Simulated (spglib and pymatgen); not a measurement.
Space group R-3m, hexagonal axes (No. 166); a = 5.889 Å, b = 5.889 Å, c = 29.250 Å, α = 90.00°, β = 90.00°, γ = 120.00°

| atom | site | symmetry | x | y | z |
|---|---|---|---|---|---|
| Ba | 6c | 3m | 0.0000 | 0.0000 | 0.2815 |
| Ba | 6c | 3m | 0.0000 | 0.0000 | 0.1308 |
| Ce | 3a | -3m | 0.0000 | 0.0000 | 0.0000 |
| Mn | 6c | 3m | 0.0000 | 0.0000 | 0.4125 |
| Mn | 3b | -3m | 0.0000 | 0.0000 | 0.5000 |
| O | 18h | .m | 0.1761 | 0.3521 | 0.0444 |
| O | 18h | .m | 0.0403 | 0.5202 | 0.1245 |

Q: With the formal charges Ba +2, Ce +4, Mn +4, O -2, give the electrostatic site potentials and the Ewald energy per formula unit.

A: Ewald energy -695.65 eV per Ba4CeMn3O12 (-67120 kJ/mol). Potentials: Ba (6c at 0.000, 0.000, 0.281) -18.70 V, Ba (6c at 0.000, 0.000, 0.131) -18.71 V, Ce (3a) -39.25 V, Mn (6c) -44.53 V, Mn (3b) -42.41 V, O (18h at 0.176, 0.352, 0.044) 22.94 V, O (18h at 0.040, 0.520, 0.125) 23.62 V (zero of potential: the cell average). This is the point-charge term alone, without repulsion, polarisation or covalency.

The structure is the DFT-relaxed one (GGA, GGA+U or r2SCAN) of Materials Project entry mp-561553. Worked out with spglib and pymatgen to 0.01 Å.
